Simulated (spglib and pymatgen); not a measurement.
**K₂LiRuF₆: a form to analyse**

Data:

```yaml
crystal:
  lattice:
    - [0.00000, 4.10346, 4.10346]
    - [4.10346, 0.00000, 4.10346]
    - [4.10346, 4.10346, 0.00000]
  atoms:
    - { symbol: K, position: [0.75000, 0.75000, 0.75000] }
    - { symbol: K, position: [0.25000, 0.25000, 0.25000] }
    - { symbol: Li, position: [0.50000, 0.50000, 0.50000] }
    - { symbol: Ru, position: [0.00000, 0.00000, 0.00000] }
    - { symbol: F, position: [0.75302, 0.24698, 0.24698] }
    - { symbol: F, position: [0.24698, 0.75302, 0.75302] }
    - { symbol: F, position: [0.24698, 0.75302, 0.24698] }
    - { symbol: F, position: [0.75302, 0.24698, 0.75302] }
    - { symbol: F, position: [0.24698, 0.24698, 0.75302] }
    - { symbol: F, position: [0.75302, 0.75302, 0.24698] }
```

**Question.** Reduce this cell to its standard setting and name the space group.

**Answer.** Cubic, point group m-3m, Pearson symbol cF40; the primitive cell holds 10 atoms. Sites, in one of the equivalent choices of origin:

Space group Fm-3m (No. 225); a = 8.207 Å, b = 8.207 Å, c = 8.207 Å, α = 90.00°, β = 90.00°, γ = 90.00°

```json
[
 {"atom": "K", "site": "8c", "symmetry": "-43m", "x": "0.2500", "y": "0.2500", "z": "0.2500"},
 {"atom": "Li", "site": "4b", "symmetry": "m-3m", "x": "0.5000", "y": "0.5000", "z": "0.5000"},
 {"atom": "Ru", "site": "4a", "symmetry": "m-3m", "x": "0.0000", "y": "0.0000", "z": "0.0000"},
 {"atom": "F", "site": "24e", "symmetry": "4m.m", "x": "0.0000", "y": "0.0000", "z": "0.2470"}
]
```

Structure: Materials Project mp-1111923, relaxed with DFT. By spglib and pymatgen, symprec 0.01 Å.
